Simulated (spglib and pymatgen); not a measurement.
Ge3Mo5C in P6₃/mcm

```cif
data_C2Ge6Mo10
_chemical_formula_sum 'Ge6 Mo10 C2'
_space_group_name_H-M_alt 'P63/mcm'
_space_group_IT_number 193
_space_group_name_Hall '-P 6c 2'
_cell_length_a 7.46970
_cell_length_b 7.46970
_cell_length_c 5.34118
_cell_angle_alpha 90.000
_cell_angle_beta 90.000
_cell_angle_gamma 120.000
loop_
_atom_site_label
_atom_site_type_symbol
_atom_site_symmetry_multiplicity
_atom_site_Wyckoff_symbol
_atom_site_fract_x
_atom_site_fract_y
_atom_site_fract_z
_atom_site_occupancy
Ge1 Ge 6 g 0.40368 0.40368 0.25000 1
Mo1 Mo 4 d 0.33333 0.66667 0.00000 1
Mo2 Mo 6 g 0.22594 0.22594 0.75000 1
C1 C 2 b 0.00000 0.00000 0.00000 1
```

Do the factor-group analysis of the Γ-point phonons.

Point group 6/mmm, 18 atoms in the primitive cell, 54 modes. Γ = 2A1g + 3A2g + B1g + 2B2g + 3E1g + 5E2g + 4A2u + 4B1u + 2B2u + 6E1u + 4E2u. Acoustic: A2u + E1u. IR active: 3A2u + 5E1u. Raman active: 2A1g + 3E1g + 5E2g. Silent: 3A2g + B1g + 2B2g + 4B1u + 2B2u + 4E2u. (Labels as in phonopy's character tables, standard setting.)

Structure: Materials Project mp-18021, relaxed with DFT. (spglib and pymatgen; tolerance 0.01 Å.)
